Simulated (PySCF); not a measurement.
Gas-phase reaction: 2 SiHCl2 + Si2H6 ⇌ 4 SiCl + 4 H2

Computed with PySCF and rigid-rotor harmonic-oscillator thermochemistry at 1 bar. † marks an energy on the PBE0/def2-TZVP geometry and frequencies; other levels use their own. MP2 and CCSD(T) freeze the core. 6-31G* has spherical d functions here. Open shells (unrestricted): SiHCl2 (multiplicity 2), SiCl (multiplicity 2); the rest are closed-shell singlets. Spin-orbit splitting is ignored; it lowers the true energy and changes the entropy of SiCl. B3LYP is the form with VWN-RPA correlation. SiHCl2: computed as isolated molecules; such fragments, hydroxides, amides, oligomers or adducts are transient or little studied in the gas. MP2 isn't extrapolated to the basis-set limit. CCSD(T) isn't extrapolated to the basis-set limit.

```tsv
level	ΔH°(298 K), kJ
B3LYP/6-31G*	750
BLYP/def2-TZVP†	___
CCSD(T)/def2-TZVPP†	___
HF/6-31G*	___
MP2/def2-TZVPP†	856
PBE0/def2-SVP†	871
PBE0/def2-TZVP	853
```

**Question.** Complete the blanks.

**Answer.** 
- BLYP/def2-TZVP†, ΔH°(298 K), kJ: 702
- CCSD(T)/def2-TZVPP†, ΔH°(298 K), kJ: 807
- HF/6-31G*, ΔH°(298 K), kJ: 737
